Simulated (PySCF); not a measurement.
Gas-phase reaction: Zn(OH)2 + 2 H ⇌ Zn + 2 H2O

Energies from PySCF, thermal terms from the rigid-rotor harmonic-oscillator model, ideal gas at 1 bar. † marks an energy on the PBE0/def2-TZVP geometry and frequencies; other levels use their own. MP2 and CCSD(T) freeze the core. 6-31G* has spherical d functions here. Open shells (unrestricted): H (multiplicity 2); the rest are closed-shell singlets. B3LYP is the form with VWN-RPA correlation. Zn: all electrons, no relativistic terms. No R ln 2 is added for the mirror-image form of Zn(OH)2. Zn(OH)2: computed as isolated molecules; such fragments, hydroxides, amides, oligomers or adducts are transient or little studied in the gas. MP2 isn't extrapolated to the basis-set limit; its ΔH°(298 K) is -331.1 kJ in def2-SVP and -348.9 kJ in def2-TZVPP. CCSD(T) isn't extrapolated to the basis-set limit; its ΔH°(298 K) is -385.1 kJ in def2-SVP and -393.3 kJ in def2-TZVPP. The harmonic model lacks anharmonicity and excited electronic states, which grow with temperature; levels with a mode under 35 cm⁻¹ are left out.

ΔH° and ΔS° at 298 K: B3LYP/6-31G* -268 kJ, 24 J/K; CCSD(T)/def2-SVP† -385 kJ, 23 J/K; HF/def2-TZVP† -320 kJ, 23 J/K; MP2/def2-TZVPP† -349 kJ, 23 J/K.

Task: With the heat capacities included, give log10 K (1 bar) at 1200, 1400, 1600, 1800, 2000 K from B3LYP/6-31G*, CCSD(T)/def2-SVP†, HF/def2-TZVP†, MP2/def2-TZVPP†.

Result: 
```tsv
T (K)	B3LYP/6-31G*	CCSD(T)/def2-SVP†	HF/def2-TZVP†	MP2/def2-TZVPP†
1200	11.9	17.0	14.2	15.4
1400	10.1	14.4	12.0	13.0
1600	8.7	12.4	10.3	11.2
1800	7.5	10.9	9.0	9.8
2000	6.6	9.6	7.9	8.7
```
